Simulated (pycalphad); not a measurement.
Computed with pycalphad from the COST 507 light-alloy database (1999), at 1 atm. These are 1990s assessments: newer ones move some temperatures and phases. Kinetics are ignored, which matters at the lower temperatures.

Question: How does the equilibrium phase assembly of Zr-0.97Al (at.%) change on cooling from 2027 °C to 227 °C?

Answer: 
```json
[
 {"T (°C)": "1842.5", "phases above": "LIQUID", "phases below": "BCC_A2 + LIQUID"},
 {"T (°C)": "1813.1", "phases above": "BCC_A2 + LIQUID", "phases below": "BCC_A2"},
 {"T (°C)": "872.5", "phases above": "BCC_A2", "phases below": "BCC_A2 + HCP_A3"},
 {"T (°C)": "871.7", "phases above": "BCC_A2 + HCP_A3", "phases below": "HCP_A3"},
 {"T (°C)": "248.6", "phases above": "HCP_A3", "phases below": "ALZR3 + HCP_A3"}
]
```
Changes were sought between steps of 75 K, so a narrower field can be missed.

Database names, with the compositions (at.%) that they take in these runs: ALZR3: Zr 75 Al 25. BCC_A2 is bcc; HCP_A3 is hcp.
